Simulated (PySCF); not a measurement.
Molecule: C2HO2, net charge 0, doublet state. It need not be the lowest isomer of its formula. SMILES: [C](=O)C=O
Structure (B3LYP-D3(BJ)/def2-TZVP (unnamed code) minimum search):
```
C
O 1 1.2508
C 1 1.3885 2 119.55
O 3 1.1520 2 148.82 1 180.00
H 1 1.0969 2 125.21 3 180.00
```
Charge 0, spin multiplicity 2.

Dispersion corrections to the total energy (kcal/mol) from the dftd3 and dftd4 libraries through PySCF: D3(BJ) without and D4 with the three-body term, each with the damping fitted for the functional named.

```
functional      D3(BJ)          D4
----------  ----------  ----------
B2PLYP           -1.21       -1.04
LC-wPBE          -1.38       -1.66
TPSSh            -1.74       -1.84
revPBE           -4.16  (withheld)
CAM-B3LYP   (withheld)       -1.23
B2GP-PLYP        -0.90       -0.61
BLYP             -3.33  (withheld)
```

Question: Some entries are withheld; supply them.

Answer: 
- revPBE, D4: -5.46
- CAM-B3LYP, D3(BJ): -1.12
- BLYP, D4: -3.46
